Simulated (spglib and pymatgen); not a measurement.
```
CELL_PARAMETERS angstrom
      5.64448     0.00000     0.00000
     -2.82224     4.88826     0.00000
      0.00000     0.00000    13.69047
ATOMIC_POSITIONS crystal
  Ba 0.00000 0.00000 0.75000
  Ba 0.00000 0.00000 0.25000
  Ba 0.66667 0.33333 0.90947
  Ba 0.33333 0.66667 0.09053
  Ba 0.33333 0.66667 0.40947
  Ba 0.66667 0.33333 0.59053
  Fe 0.00000 0.00000 0.00000
  Fe 0.00000 0.00000 0.50000
  Fe 0.66667 0.33333 0.15585
  Fe 0.33333 0.66667 0.84415
  Fe 0.33333 0.66667 0.65585
  Fe 0.66667 0.33333 0.34415
  O  0.47775 0.95549 0.75000
  O  0.52225 0.04451 0.25000
  O  0.52225 0.47775 0.25000
  O  0.47775 0.52225 0.75000
  O  0.04451 0.52225 0.75000
  O  0.95549 0.47775 0.25000
  O  0.17239 0.34477 0.91669
  O  0.82761 0.65523 0.08331
  O  0.82761 0.17239 0.41669
  O  0.17239 0.82761 0.58331
  O  0.65523 0.82761 0.91669
  O  0.34477 0.17239 0.08331
  O  0.82761 0.65523 0.41669
  O  0.17239 0.34477 0.58331
  O  0.17239 0.82761 0.91669
  O  0.82761 0.17239 0.08331
  O  0.34477 0.17239 0.41669
  O  0.65523 0.82761 0.58331
```

Problem. Give it as an XYZ file.

Solution. 
```xyz
30
Lattice="5.6445 0.0000 0.0000 -2.8222 4.8883 0.0000 0.0000 0.0000 13.6905" Properties=species:S:1:pos:R:3 pbc="T T T"
Ba     0.0000     0.0000    10.2679
Ba     0.0000     0.0000     3.4226
Ba     2.8222     1.6294    12.4511
Ba     0.0000     3.2588     1.2394
Ba     0.0000     3.2588     5.6058
Ba     2.8222     1.6294     8.0846
Fe     0.0000     0.0000     0.0000
Fe     0.0000     0.0000     6.8452
Fe     2.8222     1.6294     2.1337
Fe     0.0000     3.2588    11.5568
Fe     0.0000     3.2588     8.9789
Fe     2.8222     1.6294     4.7116
O      0.0000     4.6707    10.2679
O      2.8222     0.2176     3.4226
O      1.5995     2.3353     3.4226
O      1.2227     2.5529    10.2679
O     -1.2227     2.5529    10.2679
O      4.0449     2.3353     3.4226
O      0.0000     1.6853    12.5499
O      2.8222     3.2029     1.1406
O      4.1849     0.8427     5.7047
O     -1.3627     4.0456     7.9858
O      1.3627     4.0456    12.5499
O      1.4595     0.8427     1.1406
O      2.8222     3.2029     5.7047
O      0.0000     1.6853     7.9858
O     -1.3627     4.0456    12.5499
O      4.1849     0.8427     1.1406
O      1.4595     0.8427     5.7047
O      1.3627     4.0456     7.9858
```

Structure: Materials Project mp-1192651, relaxed with DFT. (spglib and pymatgen; tolerance 0.01 Å.)
